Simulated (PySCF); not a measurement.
Gas-phase reaction: 2 GaI₃ + 3 F₂ → 2 GaF₃ + 3 I₂

Energies from PySCF, thermal terms from the rigid-rotor harmonic-oscillator model, ideal gas at 1 bar. † marks an energy on the PBE0/def2-TZVP geometry and frequencies. CCSD(T) freezes the core. All species are closed-shell singlets. B3LYP is the form with VWN-RPA correlation. I: scalar-relativistic def2 core potential, no spin-orbit coupling. Ga: all electrons, no relativistic terms. CCSD(T) isn't extrapolated to the basis-set limit; its ΔH°(298 K) is -1241.4 kJ in def2-SVP and -1271.9 kJ in def2-TZVPP. The harmonic model lacks anharmonicity and excited electronic states, which grow with temperature; levels with a mode under 35 cm⁻¹ are left out. Soft modes under 120 cm⁻¹ make the harmonic entropy rough for GaI₃.

ΔH° and ΔS° at 298 K: B3LYP/def2-TZVP† -1307 kJ, -11 J/K; BLYP/def2-TZVP† -1271 kJ, -11 J/K; CCSD(T)/def2-SVP† -1241 kJ, -11 J/K.

### Question
With the heat capacities included, give log10 K (1 bar) at 500, 600, 1000, 1600, 1800 K from B3LYP/def2-TZVP†, BLYP/def2-TZVP†, CCSD(T)/def2-SVP†.

### Answer
```json
[
 {"T (K)": "500", "B3LYP/def2-TZVP†": "135.9", "BLYP/def2-TZVP†": "132.2", "CCSD(T)/def2-SVP†": "129.1"},
 {"T (K)": "600", "B3LYP/def2-TZVP†": "113.1", "BLYP/def2-TZVP†": "110.0", "CCSD(T)/def2-SVP†": "107.5"},
 {"T (K)": "1000", "B3LYP/def2-TZVP†": "67.6", "BLYP/def2-TZVP†": "65.7", "CCSD(T)/def2-SVP†": "64.2"},
 {"T (K)": "1600", "B3LYP/def2-TZVP†": "42.0", "BLYP/def2-TZVP†": "40.8", "CCSD(T)/def2-SVP†": "39.9"},
 {"T (K)": "1800", "B3LYP/def2-TZVP†": "37.3", "BLYP/def2-TZVP†": "36.2", "CCSD(T)/def2-SVP†": "35.4"}
]
```
